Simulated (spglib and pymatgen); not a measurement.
Space group Cmcm (No. 63); a = 11.2413 Å, b = 7.4474 Å, c = 7.6207 Å, α = β = γ = 90.00°

```json
[
 {"atom": "La", "site": "4b", "symmetry": "2/m..", "x": "0.0000", "y": "0.5000", "z": "0.0000"},
 {"atom": "La", "site": "8g", "symmetry": "..m", "x": "0.2208", "y": "0.1856", "z": "0.2500"},
 {"atom": "Ir", "site": "4a", "symmetry": "2/m..", "x": "0.0000", "y": "0.0000", "z": "0.0000"},
 {"atom": "O", "site": "16h", "symmetry": "1", "x": "0.3743", "y": "0.3190", "z": "0.0426"},
 {"atom": "O", "site": "8g", "symmetry": "..m", "x": "0.1299", "y": "0.4700", "z": "0.2500"},
 {"atom": "O", "site": "4c", "symmetry": "m2m", "x": "0.0000", "y": "0.0923", "z": "0.2500"}
]
```

Q: Which lines does a powder of this crystal give with Co Kα radiation (λ = 1.79026 Å)?

A: Simulated powder pattern, Co Kα, λ = 1.79026 Å (kinematic, ideal powder, no thermal factors, no anomalous dispersion; the 30 strongest lines at most, above 1 %, up to 2θ = 90°):

| 2θ (°) | d (Å) | I/Imax (%) | hkl |
|---|---|---|---|
| 16.58 | 6.208 | 12 | (110) |
| 18.33 | 5.621 | 5.0 | (200) |
| 27.82 | 3.724 | 4.4 | (020) |
| 31.04 | 3.346 | 12 | (021) |
| 32.98 | 3.154 | 100 | (202) |
| 33.52 | 3.104 | 78 | (220) |
| 33.96 | 3.065 | 7.5 | (311) |
| 36.28 | 2.875 | 13 | (221) |
| 37.15 | 2.810 | 23 | (400) |
| 39.28 | 2.663 | 38 | (022) |
| 43.67 | 2.407 | 6.8 | (222) |
| 47.04 | 2.243 | 5.3 | (420) |
| 49.16 | 2.152 | 7.1 | (421) |
| 50.50 | 2.098 | 5.3 | (023) |
| 51.21 | 2.071 | 8.4 | (511) |
| 51.26 | 2.069 | 6.0 | (330) |
| 54.17 | 1.966 | 4.5 | (223) |
| 55.17 | 1.933 | 41 | (422) |
| 56.05 | 1.905 | 16 | (004) |
| 60.86 | 1.767 | 6.3 | (240) |
| 62.65 | 1.722 | 7.1 | (241) |
| 64.34 | 1.681 | 11 | (602)+(423) |
| 64.67 | 1.674 | 8.6 | (620) |
| 64.70 | 1.673 | 5.0 | (042) |
| 66.91 | 1.624 | 22 | (224) |
| 67.88 | 1.603 | 9.1 | (242) |
| 69.17 | 1.577 | 9.5 | (404) |
| 71.79 | 1.527 | 5.7 | (532) |
| 77.03 | 1.437 | 8.4 | (442) |
| 87.39 | 1.296 | 5.1 | (244) |

Structure: Materials Project mp-1191066, relaxed with DFT. (spglib and pymatgen; tolerance 0.01 Å.)
